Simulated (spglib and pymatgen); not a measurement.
This cell was written in a non-standard basis with a shifted origin.

```
CELL_PARAMETERS angstrom
      1.95375    -1.12800    12.76731
      0.00000    -2.25600   -12.76731
      1.95375     1.12800   -12.76731
ATOMIC_POSITIONS crystal
  S  0.43821 0.30548 0.68576
  S  0.93821 0.80548 0.18576
  Se 0.68779 0.05590 0.43617
  Se 0.18779 0.55590 0.93617
  Zn 0.12372 0.61997 0.00025
  Zn 0.87740 0.86629 0.24656
  Zn 0.62372 0.11997 0.50025
  Zn 0.37740 0.36629 0.74656
```

Find the space group, the conventional cell and the occupied Wyckoff positions.

Trigonal, point group 3m, Pearson symbol hR4; the primitive cell holds 4 atoms. Sites, in one of the equivalent choices of origin:

Space group R3m, hexagonal axes (No. 160); a = b = 3.9075 Å, c = 19.1510 Å, α = β = 90.00°, γ = 120.00°

```json
[
 {"atom": "Zn", "site": "3a", "symmetry": "3m", "x": "0.0000", "y": "0.0000", "z": "0.9963"},
 {"atom": "Zn", "site": "3a", "symmetry": "3m", "x": "0.0000", "y": "0.0000", "z": "0.5036"},
 {"atom": "Se", "site": "3a", "symmetry": "3m", "x": "0.0000", "y": "0.0000", "z": "0.3755"},
 {"atom": "S", "site": "3a", "symmetry": "3m", "x": "0.0000", "y": "0.0000", "z": "0.8747"}
]
```

The structure is the DFT-relaxed one (GGA, GGA+U or r2SCAN) of Materials Project entry mp-1215446. (spglib and pymatgen; tolerance 0.01 Å.)
